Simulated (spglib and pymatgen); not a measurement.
## Li$_{2}$HN in Pnma

Space group Pnma (No. 62); a = 7.839 Å, b = 3.600 Å, c = 4.917 Å, α = 90.00°, β = 90.00°, γ = 90.00°

```
atom  site  symmetry       x       y       z
----  ----  --------  ------  ------  ------
Li      4c       .m.  0.1018  0.2500  0.4643
Li      4c       .m.  0.2023  0.2500  0.9100
H       4c       .m.  0.4215  0.2500  0.3931
N       4c       .m.  0.3525  0.2500  0.2142
```

In the conventional cell, repeated periodically, the N atom at (0.3525, 0.2500, 0.2142) of the first cell is replaced by Sc; no atom relaxes.

Problem. Which space group has the crystal after this change?

Solution. Monoclinic, point group m (order 2, from 8), Pearson symbol mP16. Geometry alone; nothing is said of energy. Sites in one of the equivalent settings:

Space group Pm (No. 6); a = 4.9174 Å, b = 3.6005 Å, c = 7.8392 Å, α = β = γ = 90.00°

```json
[
 {"atom": "Li", "site": "1b", "symmetry": "m", "x": "0.0357", "y": "0.5000", "z": "0.6018"},
 {"atom": "Li", "site": "1a", "symmetry": "m", "x": "0.9643", "y": "0.0000", "z": "0.3982"},
 {"atom": "Li", "site": "1a", "symmetry": "m", "x": "0.5357", "y": "0.0000", "z": "0.8982"},
 {"atom": "Li", "site": "1b", "symmetry": "m", "x": "0.4643", "y": "0.5000", "z": "0.1018"},
 {"atom": "Li", "site": "1b", "symmetry": "m", "x": "0.5900", "y": "0.5000", "z": "0.7023"},
 {"atom": "Li", "site": "1a", "symmetry": "m", "x": "0.4100", "y": "0.0000", "z": "0.2977"},
 {"atom": "Li", "site": "1a", "symmetry": "m", "x": "0.0900", "y": "0.0000", "z": "0.7977"},
 {"atom": "Li", "site": "1b", "symmetry": "m", "x": "0.9100", "y": "0.5000", "z": "0.2023"},
 {"atom": "H", "site": "1b", "symmetry": "m", "x": "0.1069", "y": "0.5000", "z": "0.9215"},
 {"atom": "H", "site": "1a", "symmetry": "m", "x": "0.8931", "y": "0.0000", "z": "0.0785"},
 {"atom": "H", "site": "1a", "symmetry": "m", "x": "0.6069", "y": "0.0000", "z": "0.5785"},
 {"atom": "H", "site": "1b", "symmetry": "m", "x": "0.3931", "y": "0.5000", "z": "0.4215"},
 {"atom": "N", "site": "1b", "symmetry": "m", "x": "0.2858", "y": "0.5000", "z": "0.8525"},
 {"atom": "N", "site": "1a", "symmetry": "m", "x": "0.7142", "y": "0.0000", "z": "0.1475"},
 {"atom": "N", "site": "1a", "symmetry": "m", "x": "0.7858", "y": "0.0000", "z": "0.6475"},
 {"atom": "Sc", "site": "1b", "symmetry": "m", "x": "0.2142", "y": "0.5000", "z": "0.3525"}
]
```

Coordinates from mp-1189725 of the Materials Project (computed, not measured). Analysis: spglib and pymatgen, 0.01 Å.
